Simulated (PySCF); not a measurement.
disilanyl anion (H₅Si₂), SMILES [SiH2-][SiH3], charge -1.

Geometry: PBE0-D3(BJ)/def2-SVPD.

Calculation: PBE0-D3(BJ)/def2-SVPD (PySCF).

Frequencies are harmonic and unscaled.

Task: Give all harmonic wavenumbers and intensities. (The exact figures need the calculation; the answer reports its results.)

Result: 
| mode | ν (cm⁻¹) | IR (km/mol) | Raman (Å⁴/amu) | depolarisation | moving atoms (share of kinetic energy) |
|---|---|---|---|---|---|
| 1 | 166 | 1.0 | 1.5 | 0.75 | H 98 % |
| 2 | 384 | 19.1 | 3.8 | 0.75 | H 96 % |
| 3 | 388 | 6.1 | 37.5 | 0.17 | H 71 %, Si 29 % |
| 4 | 394 | 5.9 | 14.8 | 0.44 | Si 67 %, H 33 % |
| 5 | 662 | 92.6 | 16.3 | 0.30 | H 84 %, Si 16 % |
| 6 | 692 | 1.2 | 2.0 | 0.75 | H 89 %, Si 11 % |
| 7 | 893 | 326.2 | 18.9 | 0.21 | H 91 %, Si 9 % |
| 8 | 927 | 21.7 | 20.8 | 0.61 | H 98 % |
| 9 | 956 | 96.9 | 2.1 | 0.09 | H 97 % |
| 10 | 958 | 34.3 | 8.1 | 0.75 | H 98 % |
| 11 | 1948 | 303.5 | 182.5 | 0.75 | H 96 % |
| 12 | 1949 | 261.4 | 210.1 | 0.53 | H 97 % |
| 13 | 2054 | 368.3 | 276.2 | 0.30 | H 96 % |
| 14 | 2084 | 278.9 | 108.5 | 0.75 | H 96 % |
| 15 | 2091 | 266.5 | 235.2 | 0.05 | H 98 % |
